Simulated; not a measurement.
The structure below was handed to an optimiser as a first guess. C3Ti3, start arrangement: linear chain, atoms in the order Ti-C-Ti-C-Ti-C.

```xyz
6

Ti     0.0000     0.0000    -6.0713
C      0.0000     0.0000    -3.6428
Ti     0.0000     0.0000    -1.2143
C      0.0000     0.0000     1.2143
Ti     0.0000     0.0000     3.6428
C      0.0000     0.0000     6.0713
```
Charge 0, spin multiplicity 1.

The numbers are results of PBE0-D3(BJ)/def2-TZVP, restricted, not measurements.

After 37 energy evaluations the energy has fallen by 432.5 kcal/mol and the atoms rearrange to a network that is planar, 9 bonds (2 C with 2 neighbours, 1 C with 3 neighbours, 2 Ti with 3 neighbours, 1 Ti with 5 neighbours). Against the start: Newly counted as bonds: Ti1–Ti3 (4.86 → 2.70 Å), Ti1–C4 (7.29 → 1.93 Å), Ti3–Ti5 (4.86 → 2.70 Å), Ti3–C6 (7.29 → 1.96 Å). The end point (C2v): first-order saddle, 136i cm⁻¹. The lowest imaginary mode moves mainly C4, C2, C6.
Pushed off the saddle, the structure relaxes by a further 7.93 kcal/mol and now the atoms rearrange to a network that is three-dimensional, 10 bonds (2 C with 2 neighbours, 1 C with 3 neighbours, 2 Ti with 4 neighbours, 1 Ti with 5 neighbours). Newly counted as bonds: Ti1–Ti5 (3.86 → 3.42 Å). The end point (Cs): minimum.

Final geometry:
Bond lengths (Å): Ti1–C2 1.742, Ti1–Ti3 2.696, Ti1–C4 1.919, Ti1–Ti5 3.417, C2–Ti3 1.929, Ti3–C4 1.988, Ti3–Ti5 2.696, Ti3–C6 1.929, C4–Ti5 1.919, Ti5–C6 1.742; angles (°): C2–Ti1–Ti3 45.5, C2–Ti1–C4 93.0, C2–Ti1–Ti5 90.2, Ti3–Ti1–C4 47.4, Ti3–Ti1–Ti5 50.7, C4–Ti1–Ti5 27.1, Ti1–C2–Ti3 94.4, Ti1–Ti3–C2 40.1, Ti1–Ti3–C4 45.3, Ti1–Ti3–Ti5 78.7, Ti1–Ti3–C6 111.2, C2–Ti3–C4 85.4, C2–Ti3–Ti5 111.2, C2–Ti3–C6 125.5, C4–Ti3–Ti5 45.3, C4–Ti3–C6 85.4, Ti5–Ti3–C6 40.1, Ti1–C4–Ti3 87.2, Ti1–C4–Ti5 125.9, Ti3–C4–Ti5 87.2, Ti1–Ti5–Ti3 50.7, Ti1–Ti5–C4 27.1, Ti1–Ti5–C6 90.2, Ti3–Ti5–C4 47.4, Ti3–Ti5–C6 45.5, C4–Ti5–C6 93.0, Ti3–C6–Ti5 94.4.

Another start of this set ends 7.19 kcal/mol lower at this level (three-dimensional, 12 bonds (2 C with 3 neighbours, 1 C with 5 neighbours, 2 Ti with 4 neighbours, 1 Ti with 5 neighbours); Cs). The multiplicity was held at 1; other spin states were not compared, and one may lie lower. At the first point: The run left the line of its start without a push: numerical noise or an electronic solution of lower symmetry bent it. Bonds are judged by distance (1.2 times the sum of covalent radii, 1.32 for bridging hydrogen, 1.5 where pieces are held stiffly; atoms across a flat four-ring of two O, N, S or halogen bridges, and doubly bridged s-block atoms, are not joined).
